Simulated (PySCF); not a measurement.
Gas-phase reaction: 4 HOBr + 2 NH2OH ⇌ 4 HBr + 3 H2O2 + N2

Energies from PySCF, thermal terms from the rigid-rotor harmonic-oscillator model, ideal gas at 1 bar. S°(298 K) at PBE0/def2-TZVP differs from the NASA 1993 table for H2O2 (-8 J/mol/K); whether the harmonic model or the table's entry is off was not settled. † marks an energy on the PBE0/def2-TZVP geometry and frequencies; other levels use their own. CCSD(T) freezes the core. 6-31G* has spherical d functions here. All species are closed-shell singlets. B3LYP is the form with VWN-RPA correlation. Br: all electrons, no relativistic terms. No R ln 2 is added for the mirror-image form of H2O2. CCSD(T) isn't extrapolated to the basis-set limit; its ΔH°(298 K) is -346.4 kJ in def2-SVP and -243.2 kJ in def2-TZVPP. The harmonic model lacks anharmonicity and excited electronic states, which grow with temperature; levels with a mode under 35 cm⁻¹ are left out. Internal rotation in NH2OH, H2O2 is treated as a harmonic vibration of one conformer, which makes the entropy rough.

ΔH° and ΔS° at 298 K: B3LYP/6-31G* -228 kJ, 208 J/K; BLYP/def2-TZVP† -206 kJ, 209 J/K; CCSD(T)/def2-TZVPP† -243 kJ, 209 J/K; HF/6-31G* -337 kJ, 210 J/K; HF/def2-TZVP† -303 kJ, 209 J/K.

Question: With the heat capacities included, give log10 K (1 bar) at 500, 1200, 1400, 1800, 2500 K from B3LYP/6-31G*, BLYP/def2-TZVP†, CCSD(T)/def2-TZVPP†, HF/6-31G*, HF/def2-TZVP†.

Answer: 
```json
[
 {"T (K)": "500", "B3LYP/6-31G*": "34.9", "BLYP/def2-TZVP†": "32.6", "CCSD(T)/def2-TZVPP†": "36.5", "HF/6-31G*": "46.4", "HF/def2-TZVP†": "42.7"},
 {"T (K)": "1200", "B3LYP/6-31G*": "21.4", "BLYP/def2-TZVP†": "20.4", "CCSD(T)/def2-TZVPP†": "22.1", "HF/6-31G*": "26.3", "HF/def2-TZVP†": "24.7"},
 {"T (K)": "1400", "B3LYP/6-31G*": "20.0", "BLYP/def2-TZVP†": "19.2", "CCSD(T)/def2-TZVPP†": "20.6", "HF/6-31G*": "24.2", "HF/def2-TZVP†": "22.8"},
 {"T (K)": "1800", "B3LYP/6-31G*": "18.2", "BLYP/def2-TZVP†": "17.6", "CCSD(T)/def2-TZVPP†": "18.6", "HF/6-31G*": "21.5", "HF/def2-TZVP†": "20.4"},
 {"T (K)": "2500", "B3LYP/6-31G*": "16.4", "BLYP/def2-TZVP†": "15.9", "CCSD(T)/def2-TZVPP†": "16.7", "HF/6-31G*": "18.8", "HF/def2-TZVP†": "17.9"}
]
```
